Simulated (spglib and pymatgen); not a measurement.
# NaSm2IrO6: one structure

Data:

```cif
data_Ir2Na2O12Sm4
_chemical_formula_sum 'Na2 Sm4 Ir2 O12'
_space_group_name_H-M_alt 'P 1'
_space_group_IT_number 1
_cell_length_a 5.50502
_cell_length_b 5.93748
_cell_length_c 9.59390
_cell_angle_alpha 90.000
_cell_angle_beta 123.746
_cell_angle_gamma 90.000
loop_
_space_group_symop_operation_xyz
  'x, y, z'
loop_
_atom_site_label
_atom_site_type_symbol
_atom_site_fract_x
_atom_site_fract_y
_atom_site_fract_z
_atom_site_occupancy
Na1 Na 0.00000 0.50000 0.50000 1
Na2 Na 0.00000 0.00000 0.00000 1
Sm1 Sm 0.77835 0.07475 0.25511 1
Sm2 Sm 0.22165 0.92525 0.74489 1
Sm3 Sm 0.22165 0.57475 0.24489 1
Sm4 Sm 0.77835 0.42525 0.75511 1
Ir1 Ir 0.50000 0.50000 0.00000 1
Ir2 Ir 0.50000 0.00000 0.50000 1
O1 O 0.73414 0.71731 0.57382 1
O2 O 0.26586 0.28269 0.42618 1
O3 O 0.26586 0.21731 0.92618 1
O4 O 0.73414 0.78269 0.07382 1
O5 O 0.60178 0.05700 0.73205 1
O6 O 0.39822 0.94300 0.26795 1
O7 O 0.39822 0.55700 0.76795 1
O8 O 0.60178 0.44300 0.23205 1
O9 O 0.85374 0.32657 0.05511 1
O10 O 0.14626 0.67343 0.94489 1
O11 O 0.14626 0.82657 0.44489 1
O12 O 0.85374 0.17343 0.55511 1
```

Question: Find the space group, the conventional cell and the occupied Wyckoff positions.

Answer: Monoclinic, point group 2/m, Pearson symbol mP20; the primitive cell holds 20 atoms. Sites, in one of the equivalent choices of origin:

Space group P2₁/c (No. 14); a = 5.5050 Å, b = 5.9375 Å, c = 9.5939 Å, α = γ = 90.00°, β = 123.75°

```json
[
 {"atom": "Na", "site": "2a", "symmetry": "-1", "x": "0.0000", "y": "0.0000", "z": "0.0000"},
 {"atom": "Sm", "site": "4e", "symmetry": "1", "x": "0.2216", "y": "0.5747", "z": "0.2449"},
 {"atom": "Ir", "site": "2d", "symmetry": "-1", "x": "0.5000", "y": "0.0000", "z": "0.5000"},
 {"atom": "O", "site": "4e", "symmetry": "1", "x": "0.2659", "y": "0.2827", "z": "0.4262"},
 {"atom": "O", "site": "4e", "symmetry": "1", "x": "0.6018", "y": "0.4430", "z": "0.2321"},
 {"atom": "O", "site": "4e", "symmetry": "1", "x": "0.8537", "y": "0.3266", "z": "0.0551"}
]
```

The structure is the DFT-relaxed one (GGA, GGA+U or r2SCAN) of Materials Project entry mp-12323. Worked out with spglib and pymatgen to 0.01 Å.
